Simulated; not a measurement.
# Preparing K3PO3F2 (Fmm2) as a host crystal, part 3 of 4

Before any defect goes in: K3PO3F2 (Fmm2) at rest, and how it screens a charge.

Plane-wave PAW DFT, PBEsol; relaxation of the host's cell and atoms; PAW set soft_1 (the session's first sound run).

So far. Step 3 (Dielectric tensors of the host): The principal values of the electronic dielectric tensor are 2.24, 2.27 and 2.28. The principal values of the static dielectric tensor are 7.60, 8.28 and 8.42.

## Step 6: Defect free supercell relaxed from its symmetric sites

This cell, the one that will hold the defects, is built from the relaxed host. Its coarser k-points can move the atoms a little, so it is relaxed from the symmetric sites, as the reference for the test of stability.

This step: plane-wave PAW DFT, PBEsol; relaxation of the defect-free supercell from its symmetric sites; PAW set soft_1.

pristine.symmetric/input.yaml reads:

```yaml
crystal:
  lattice:
    - [10.4269284419, 0.0, 0.0]
    - [0.0, -11.0857165413, 0.0]
    - [0.0, 0.0, -10.0370371658]
  atoms:
    - { symbol: K, position: [0.0, 0.0, 0.1869224855] }
    - { symbol: K, position: [0.0, 0.5, 0.6869224855] }
    - { symbol: K, position: [0.5, 0.0, 0.6869224855] }
    - { symbol: K, position: [0.5, 0.5, 0.1869224855] }
    - { symbol: K, position: [0.0, 0.0, 0.8209157353] }
    - { symbol: K, position: [0.0, 0.5, 0.3209157353] }
    - { symbol: K, position: [0.5, 0.0, 0.3209157353] }
    - { symbol: K, position: [0.5, 0.5, 0.8209157353] }
    - { symbol: K, position: [0.1956528386, 0.0, 0.4902821018] }
    - { symbol: K, position: [0.1956528386, 0.5, 0.9902821018] }
    - { symbol: K, position: [0.6956528386, 0.0, 0.9902821018] }
    - { symbol: K, position: [0.6956528386, 0.5, 0.4902821018] }
    - { symbol: K, position: [0.3043471614, 0.0, 0.9902821018] }
    - { symbol: K, position: [0.3043471614, 0.5, 0.4902821018] }
    - { symbol: K, position: [0.8043471614, 0.0, 0.4902821018] }
    - { symbol: K, position: [0.8043471614, 0.5, 0.9902821018] }
    - { symbol: K, position: [0.25, 0.25, 0.2529619672] }
    - { symbol: K, position: [0.25, 0.75, 0.7529619672] }
    - { symbol: K, position: [0.75, 0.25, 0.7529619672] }
    - { symbol: K, position: [0.75, 0.75, 0.2529619672] }
    - { symbol: K, position: [0.25, 0.25, 0.7529619672] }
    - { symbol: K, position: [0.25, 0.75, 0.2529619672] }
    - { symbol: K, position: [0.75, 0.25, 0.2529619672] }
    - { symbol: K, position: [0.75, 0.75, 0.7529619672] }
    - { symbol: P, position: [0.0, 0.255207042, 0.4908268902] }
    - { symbol: P, position: [0.0, 0.755207042, 0.9908268902] }
    - { symbol: P, position: [0.5, 0.255207042, 0.9908268902] }
    - { symbol: P, position: [0.5, 0.755207042, 0.4908268902] }
    - { symbol: P, position: [0.0, 0.244792958, 0.9908268902] }
    - { symbol: P, position: [0.0, 0.744792958, 0.4908268902] }
    - { symbol: P, position: [0.5, 0.244792958, 0.4908268902] }
    - { symbol: P, position: [0.5, 0.744792958, 0.9908268902] }
    - { symbol: O, position: [0.0, 0.3430786936, 0.8857864189] }
    - { symbol: O, position: [0.0, 0.8430786936, 0.3857864189] }
    - { symbol: O, position: [0.5, 0.3430786936, 0.3857864189] }
    - { symbol: O, position: [0.5, 0.8430786936, 0.8857864189] }
    - { symbol: O, position: [0.1217229102, 0.3294622596, 0.5010657864] }
    - { symbol: O, position: [0.1217229102, 0.8294622596, 0.0010657864] }
    - { symbol: O, position: [0.6217229102, 0.3294622596, 0.0010657864] }
    - { symbol: O, position: [0.6217229102, 0.8294622596, 0.5010657864] }
    - { symbol: O, position: [0.3782770898, 0.3294622596, 0.0010657864] }
    - { symbol: O, position: [0.3782770898, 0.8294622596, 0.5010657864] }
    - { symbol: O, position: [0.8782770898, 0.3294622596, 0.5010657864] }
    - { symbol: O, position: [0.8782770898, 0.8294622596, 0.0010657864] }
    - { symbol: O, position: [0.0, 0.1569213064, 0.3857864189] }
    - { symbol: O, position: [0.0, 0.6569213064, 0.8857864189] }
    - { symbol: O, position: [0.5, 0.1569213064, 0.8857864189] }
    - { symbol: O, position: [0.5, 0.6569213064, 0.3857864189] }
    - { symbol: O, position: [0.3782770898, 0.1705377404, 0.5010657864] }
    - { symbol: O, position: [0.3782770898, 0.6705377404, 0.0010657864] }
    - { symbol: O, position: [0.8782770898, 0.1705377404, 0.0010657864] }
    - { symbol: O, position: [0.8782770898, 0.6705377404, 0.5010657864] }
    - { symbol: O, position: [0.1217229102, 0.1705377404, 0.0010657864] }
    - { symbol: O, position: [0.1217229102, 0.6705377404, 0.5010657864] }
    - { symbol: O, position: [0.6217229102, 0.1705377404, 0.5010657864] }
    - { symbol: O, position: [0.6217229102, 0.6705377404, 0.0010657864] }
    - { symbol: F, position: [0.2374423017, 0.0, 0.7430240476] }
    - { symbol: F, position: [0.2374423017, 0.5, 0.2430240476] }
    - { symbol: F, position: [0.7374423017, 0.0, 0.2430240476] }
    - { symbol: F, position: [0.7374423017, 0.5, 0.7430240476] }
    - { symbol: F, position: [0.2625576983, 0.0, 0.2430240476] }
    - { symbol: F, position: [0.2625576983, 0.5, 0.7430240476] }
    - { symbol: F, position: [0.7625576983, 0.0, 0.7430240476] }
    - { symbol: F, position: [0.7625576983, 0.5, 0.2430240476] }
    - { symbol: F, position: [0.0, 0.3251367995, 0.1310688911] }
    - { symbol: F, position: [0.0, 0.8251367995, 0.6310688911] }
    - { symbol: F, position: [0.5, 0.3251367995, 0.6310688911] }
    - { symbol: F, position: [0.5, 0.8251367995, 0.1310688911] }
    - { symbol: F, position: [0.0, 0.1748632005, 0.6310688911] }
    - { symbol: F, position: [0.0, 0.6748632005, 0.1310688911] }
    - { symbol: F, position: [0.5, 0.1748632005, 0.1310688911] }
    - { symbol: F, position: [0.5, 0.6748632005, 0.6310688911] }
basis:
  ecutwfc: 420
  xc_grid: 2
hamiltonian:
  xc: pbesol
  pseudopotentials: { kind: paw, paw: { folder: soft_1 }, xc_functional: pbe }
kpoints:
  mp_grid: { grid: [1, 1, 1], shift: [0.25, 0.25, 0.25] }
scf:
  occupations: { method: fermi_dirac, width: 0.01 }
  max_iter: 80
output:
  forces: true
relax:
  f_tol: 0.01
  max_steps: 60
  escape_saddle: false
checkpoint:
  write: "../pristine.symmetric.run"
  compress: false
  write_wavefunctions: false
  write_every: 100000
```

Launch:

```sh
> dft run input.yaml --threads 4 --pin off --max-ram 7536MiB --backend cpu --events-out ev --progress --plain --runs-dir out
```

Numbers of over 12 decimals in the logs are rounded to 6 here.

Output:

```text
[...]
Crystal: 72 atoms, lattice volume = 1160.181 Å³
Basis set: ecut = 420 eV, 22687 PW (Γ), exchange–correlation on 144×150×144 points (8 copies of the dense FFT grid, shifted against one another)
Bands: 328, of which v1, the nominal top of the filled ones, is band 256 counted from 1 (255 counted from 0)
Symmetry: 4 space group operations
k-points: 1
[...]
SCF iter   1: F=—  HF=-68740.775304 eV  |F-HF|=—  |Δ(HF+E_count)|=         —  Δρ=1.67e-1  dr2=3.53e2  ethr=3.10e-3  ⟨swp⟩=8.0  Hψ=1652  notcnv=0  defer=34
[...]
SCF iter  10: F=-68646.655748 eV  HF=-68646.655748 eV  |F-HF|=3.60e-7  |Δ(HF+E_count)|=   4.02e-6  Δρ=7.89e-6  dr2=6.77e-7  ethr=4.88e-10  ⟨swp⟩=5.0  Hψ=1042  notcnv=0
SCF 1 converged in 10 iterations: F = -68646.655748 eV  dr2 = 6.77e-7
[...]
relax step   1: F+E_penalty+E_count = -68646.65574815 eV  Δ(F+E_penalty+E_count) = +0.000e0 eV  max|allowed force component| = 2.139e-3 eV/Å  Δτ_max = 0.0000 Å  (10 SCF iters, dr2 threshold 2.50e-6 eV, accepted)
[...]
SCF iter   3: F=-68646.655748 eV  HF=-68646.655748 eV  |F-HF|=7.21e-8  |Δ(HF+E_count)|=   2.35e-7  Δρ=2.14e-6  dr2=6.68e-8  ethr=1.95e-11  ⟨swp⟩=4.0  Hψ=908  notcnv=0
SCF 2 converged in 3 iterations: F = -68646.655748 eV  dr2 = 6.68e-8
relax step   2: F+E_penalty+E_count = -68646.65574839 eV  Δ(F+E_penalty+E_count) = -2.403e-7 eV  max|allowed force component| = 2.176e-3 eV/Å  Δτ_max = 0.0000 Å  (3 SCF iters, accepted)
SCF converged after 3 iterations
Free energy (F): -68646.655748 eV
[...]
Internal energy: -68646.655748 eV  (E = F + TS)
E sigma→0 (E₀):  -68646.655748 eV
Fermi energy:    6.058670 eV
[...]
--- Forces (eV/Å), atoms counted from 1 ---
  atom   1  K      0.00003669    -0.00009227    -0.00066166
  atom   2  K      0.00003669    -0.00009227    -0.00066166
  atom   3  K      0.00003669    -0.00009227    -0.00066166
  atom   4  K      0.00003669    -0.00009227    -0.00066166
  atom   5  K     -0.00005750     0.00010190     0.00055317
  atom   6  K     -0.00005750     0.00010190     0.00055317
  atom   7  K     -0.00005750     0.00010190     0.00055317
  atom   8  K     -0.00005750     0.00010190     0.00055317
  atom   9  K     -0.00089077    -0.00009568     0.00025518
  atom  10  K     -0.00089077    -0.00009568     0.00025518
  atom  11  K     -0.00089077    -0.00009568     0.00025518
  atom  12  K     -0.00089077    -0.00009568     0.00025518
  atom  13  K      0.00087611     0.00009279     0.00027637
  atom  14  K      0.00087611     0.00009279     0.00027637
  atom  15  K      0.00087611     0.00009279     0.00027637
  atom  16  K      0.00087611     0.00009279     0.00027637
  atom  17  K     -0.00000345    -0.00002067     0.00035732
  atom  18  K     -0.00000345    -0.00002067     0.00035732
  atom  19  K     -0.00000345    -0.00002067     0.00035732
  atom  20  K     -0.00000345    -0.00002067     0.00035732
  atom  21  K     -0.00002636     0.00004191     0.00035606
  atom  22  K     -0.00002636     0.00004191     0.00035606
  atom  23  K     -0.00002636     0.00004191     0.00035606
  atom  24  K     -0.00002636     0.00004191     0.00035606
  atom  25  P     -0.00046872    -0.00217746    -0.00119267
  atom  26  P     -0.00046872    -0.00217746    -0.00119267
  atom  27  P     -0.00046872    -0.00217746    -0.00119267
  atom  28  P     -0.00046872    -0.00217746    -0.00119267
  atom  29  P      0.00047424     0.00199515    -0.00015746
  atom  30  P      0.00047424     0.00199515    -0.00015746
  atom  31  P      0.00047424     0.00199515    -0.00015746
  atom  32  P      0.00047424     0.00199515    -0.00015746
  atom  33  O      0.00009248    -0.00104821     0.00101448
  atom  34  O      0.00009248    -0.00104821     0.00101448
  atom  35  O      0.00009248    -0.00104821     0.00101448
  atom  36  O      0.00009248    -0.00104821     0.00101448
  atom  37  O      0.00052773    -0.00170802    -0.00005161
  atom  38  O      0.00052773    -0.00170802    -0.00005161
  atom  39  O      0.00052773    -0.00170802    -0.00005161
  atom  40  O      0.00052773    -0.00170802    -0.00005161
[...]
atom  61  F      0.00037903    -0.00008539     0.00019274
  atom  62  F      0.00037903    -0.00008539     0.00019274
  atom  63  F      0.00037903    -0.00008539     0.00019274
  atom  64  F      0.00037903    -0.00008539     0.00019274
  atom  65  F      0.00014009    -0.00061917    -0.00174972
  atom  66  F      0.00014009    -0.00061917    -0.00174972
  atom  67  F      0.00014009    -0.00061917    -0.00174972
  atom  68  F      0.00014009    -0.00061917    -0.00174972
  atom  69  F      0.00005738    -0.00000874    -0.00106841
  atom  70  F      0.00005738    -0.00000874    -0.00106841
  atom  71  F      0.00005738    -0.00000874    -0.00106841
  atom  72  F      0.00005738    -0.00000874    -0.00106841
  max |Σ_I F_I| component: 1.19e-4 eV/Å
--- Relaxed structure (2 steps of the walk, 2 accepted, 0 SCFs on fresh bases) ---
  F+E_penalty+E_count = -68646.65574839 eV   max|allowed force component| = 2.176e-3 eV/Å
  atoms:
    - { symbol: K, position: [0.0, 0.0, 0.1869224855] }
    - { symbol: K, position: [0.0, 0.5, 0.6869224855] }
    - { symbol: K, position: [0.5, 0.0, 0.6869224855] }
    - { symbol: K, position: [0.5, 0.5, 0.1869224855] }
    - { symbol: K, position: [0.0, 0.0, 0.820916] }
    - { symbol: K, position: [0.0, 0.5, 0.3209157353] }
    - { symbol: K, position: [0.5, 0.0, 0.3209157353] }
    - { symbol: K, position: [0.5, 0.5, 0.820916] }
    - { symbol: K, position: [0.1956528386, 0.0, 0.490282] }
    - { symbol: K, position: [0.1956528386, 0.5, 0.990282] }
    - { symbol: K, position: [0.6956528386, 0.0, 0.990282] }
    - { symbol: K, position: [0.6956528386, 0.5, 0.490282] }
    - { symbol: K, position: [0.3043471614, 0.0, 0.990282] }
    - { symbol: K, position: [0.3043471614, 0.5, 0.490282] }
    - { symbol: K, position: [0.804347, 0.0, 0.490282] }
    - { symbol: K, position: [0.804347, 0.5, 0.990282] }
    - { symbol: K, position: [0.25, 0.25, 0.2529619672] }
    - { symbol: K, position: [0.25, 0.75, 0.7529619672] }
    - { symbol: K, position: [0.75, 0.25, 0.7529619672] }
    - { symbol: K, position: [0.75, 0.75, 0.2529619672] }
    - { symbol: K, position: [0.25, 0.25, 0.7529619672] }
    - { symbol: K, position: [0.25, 0.75, 0.2529619672] }
    - { symbol: K, position: [0.75, 0.25, 0.2529619672] }
    - { symbol: K, position: [0.75, 0.75, 0.7529619672] }
    - { symbol: P, position: [0.0, 0.255207, 0.490827] }
    - { symbol: P, position: [0.0, 0.755207, 0.990827] }
    - { symbol: P, position: [0.5, 0.255207, 0.990827] }
    - { symbol: P, position: [0.5, 0.755207, 0.490827] }
    - { symbol: P, position: [0.0, 0.244792958, 0.990827] }
    - { symbol: P, position: [0.0, 0.744793, 0.490827] }
    - { symbol: P, position: [0.5, 0.244792958, 0.490827] }
    - { symbol: P, position: [0.5, 0.744793, 0.990827] }
    - { symbol: O, position: [0.0, 0.343079, 0.885786] }
    - { symbol: O, position: [0.0, 0.843079, 0.3857864189] }
    - { symbol: O, position: [0.5, 0.343079, 0.3857864189] }
    - { symbol: O, position: [0.5, 0.843079, 0.885786] }
    - { symbol: O, position: [0.121723, 0.329462, 0.501066] }
    - { symbol: O, position: [0.121723, 0.829462, 0.0010657864] }
    - { symbol: O, position: [0.6217229102, 0.329462, 0.0010657864] }
    - { symbol: O, position: [0.6217229102, 0.829462, 0.501066] }
    - { symbol: O, position: [0.3782770898, 0.329462, 0.0010657864] }
    - { symbol: O, position: [0.3782770898, 0.829462, 0.501066] }
    - { symbol: O, position: [0.8782770898, 0.329462, 0.501066] }
    - { symbol: O, position: [0.8782770898, 0.829462, 0.0010657864] }
    - { symbol: O, position: [0.0, 0.1569213064, 0.3857864189] }
    - { symbol: O, position: [0.0, 0.656921, 0.885786] }
    - { symbol: O, position: [0.5, 0.1569213064, 0.885786] }
    - { symbol: O, position: [0.5, 0.656921, 0.3857864189] }
    - { symbol: O, position: [0.3782770898, 0.170538, 0.501066] }
    - { symbol: O, position: [0.3782770898, 0.670538, 0.0010657864] }
    - { symbol: O, position: [0.8782770898, 0.170538, 0.0010657864] }
    - { symbol: O, position: [0.8782770898, 0.670538, 0.501066] }
    - { symbol: O, position: [0.121723, 0.170538, 0.0010657864] }
    - { symbol: O, position: [0.121723, 0.670538, 0.501066] }
    - { symbol: O, position: [0.6217229102, 0.170538, 0.501066] }
    - { symbol: O, position: [0.6217229102, 0.670538, 0.0010657864] }
    - { symbol: F, position: [0.2374423017, 0.0, 0.7430240476] }
    - { symbol: F, position: [0.2374423017, 0.5, 0.243024] }
    - { symbol: F, position: [0.7374423017, 0.0, 0.243024] }
    - { symbol: F, position: [0.7374423017, 0.5, 0.7430240476] }
    - { symbol: F, position: [0.2625576983, 0.0, 0.243024] }
    - { symbol: F, position: [0.2625576983, 0.5, 0.7430240476] }
    - { symbol: F, position: [0.7625576983, 0.0, 0.7430240476] }
    - { symbol: F, position: [0.7625576983, 0.5, 0.243024] }
    - { symbol: F, position: [0.0, 0.3251367995, 0.131069] }
    - { symbol: F, position: [0.0, 0.8251367995, 0.6310688911] }
    - { symbol: F, position: [0.5, 0.3251367995, 0.6310688911] }
    - { symbol: F, position: [0.5, 0.8251367995, 0.131069] }
    - { symbol: F, position: [0.0, 0.174863, 0.6310688911] }
    - { symbol: F, position: [0.0, 0.674863, 0.131069] }
    - { symbol: F, position: [0.5, 0.174863, 0.131069] }
    - { symbol: F, position: [0.5, 0.674863, 0.6310688911] }
```

The job ended after 40 s (4 threads of Arm Neoverse V1, shared host; peak memory 2.1 GiB; 2.5 min of CPU time).

Hardly anything moved in the relaxation; the energy changed by under 0.2 meV an atom.

(Part 3 of 4 ends here.)

[Logs are printed without paths, hosts, clocks, repeated set-up lines and the standing remarks that a program may print on its own settings, such as how far it seeks lower states.]

[Hosts, paths, dates, database ids (printed as entryN), source tags and the programs' standing remarks are cut or masked in the printed files.]

[Runs of the host that timed out are not shown.]

[For some hosts the program warned that the k-mesh of the response run may be too coarse for force constants and the static dielectric constant; such warnings are not always shown.]
